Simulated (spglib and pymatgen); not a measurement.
Given:

```yaml
crystal:
  lattice:
    - [2.24335, 1.29520, 7.05891]
    - [-2.24335, 1.29520, 7.05891]
    - [0.00000, -2.59039, 7.05891]
  atoms:
    - { symbol: Ti, position: [0.85773, 0.85773, 0.85773] }
    - { symbol: Ti, position: [0.14227, 0.14227, 0.14227] }
    - { symbol: Ti, position: [0.00000, 0.00000, 0.00000] }
    - { symbol: Be, position: [0.92071, 0.41792, 0.41792] }
    - { symbol: Be, position: [0.07929, 0.58208, 0.58208] }
    - { symbol: Be, position: [0.41792, 0.92071, 0.41792] }
    - { symbol: Be, position: [0.58208, 0.07929, 0.58208] }
    - { symbol: Be, position: [0.41792, 0.41792, 0.92071] }
    - { symbol: Be, position: [0.58208, 0.58208, 0.07929] }
    - { symbol: Be, position: [0.66623, 0.66623, 0.66623] }
    - { symbol: Be, position: [0.33377, 0.33377, 0.33377] }
    - { symbol: Be, position: [0.50000, 0.50000, 0.50000] }
```

**Question.** Reduce this cell to its standard setting and name the space group.

**Answer.** Trigonal, point group -3m, Pearson symbol hR12; the primitive cell holds 12 atoms. Sites, in one of the equivalent choices of origin:

Space group R-3m, hexagonal axes (No. 166); a = b = 4.4867 Å, c = 21.1767 Å, α = β = 90.00°, γ = 120.00°

| atom | site | symmetry | x | y | z |
|---|---|---|---|---|---|
| Ti | 6c | 3m | 0.0000 | 0.0000 | 0.1423 |
| Ti | 3a | -3m | 0.0000 | 0.0000 | 0.0000 |
| Be | 18h | .m | 0.5009 | 0.0019 | 0.0812 |
| Be | 6c | 3m | 0.0000 | 0.0000 | 0.3338 |
| Be | 3b | -3m | 0.0000 | 0.0000 | 0.5000 |

Structure: Materials Project mp-1103465, relaxed with DFT. (spglib and pymatgen; tolerance 0.01 Å.)
